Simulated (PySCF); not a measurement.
Gas-phase reaction: 6 HBO2 + 2 B = 2 B(OH)3 + 3 B2O2

Method: PySCF energies plus ideal-gas RRHO corrections (1 bar). † marks an energy on the PBE0/def2-TZVP geometry and frequencies. CCSD(T) freezes the core. Open shells (unrestricted): B (multiplicity 2); the rest are closed-shell singlets. Spin-orbit splitting is ignored; it lowers the true energy and changes the entropy of B. CCSD(T) isn't extrapolated to the basis-set limit. Warning, large T1 diagnostic: B2O2 (CCSD(T)/def2-SVP†).

CCSD(T)/def2-SVP† gives ΔH°(298 K) = -1251 kJ.

**Question.** What do PBE0/def2-QZVP†, BLYP/def2-TZVP†, ωB97X-V/def2-TZVP† give?

**Answer.** PBE0/def2-QZVP†: -1230 kJ; BLYP/def2-TZVP†: -1196 kJ; ωB97X-V/def2-TZVP†: -1232 kJ. For scale, ΔH°(298 K) is -1251 kJ at this level, -1229 kJ at ωB97M-V/def2-TZVP†, and runs from -1502 to -983 kJ over the 20 levels computed.
